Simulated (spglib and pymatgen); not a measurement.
## KNa4Cl5 structure problem

Data:

```
CELL_PARAMETERS angstrom
     -2.01335     2.90584    10.18567
      2.01335    -2.90584    10.18567
      2.01335     2.90584   -10.18567
ATOMIC_POSITIONS crystal
  K  0.00000 0.00000 0.00000
  Na 0.60341 0.60341 0.00000
  Na 0.39659 0.39659 0.00000
  Na 0.20469 0.20469 0.00000
  Na 0.79531 0.79531 0.00000
  Cl 0.88803 0.38803 0.50000
  Cl 0.11197 0.61197 0.50000
  Cl 0.69907 0.19907 0.50000
  Cl 0.30093 0.80093 0.50000
  Cl 0.50000 0.00000 0.50000
```

### Question
What is the symmetry of this crystal? Give space group, standard cell and sites.

### Answer
Orthorhombic, point group mmm, Pearson symbol oI20; the primitive cell holds 10 atoms. Sites, in one of the equivalent choices of origin:

Space group Immm (No. 71); a = 4.0267 Å, b = 5.8117 Å, c = 20.3713 Å, α = β = γ = 90.00°

```json
[
 {"atom": "K", "site": "2a", "symmetry": "mmm", "x": "0.0000", "y": "0.0000", "z": "0.0000"},
 {"atom": "Na", "site": "4i", "symmetry": "mm2", "x": "0.0000", "y": "0.0000", "z": "0.3966"},
 {"atom": "Na", "site": "4i", "symmetry": "mm2", "x": "0.0000", "y": "0.0000", "z": "0.2047"},
 {"atom": "Cl", "site": "4j", "symmetry": "mm2", "x": "0.5000", "y": "0.0000", "z": "0.1120"},
 {"atom": "Cl", "site": "4j", "symmetry": "mm2", "x": "0.0000", "y": "0.5000", "z": "0.1991"},
 {"atom": "Cl", "site": "2d", "symmetry": "mmm", "x": "0.0000", "y": "0.5000", "z": "0.0000"}
]
```

Coordinates from mp-1223382 of the Materials Project (computed, not measured). Worked out with spglib and pymatgen to 0.01 Å.
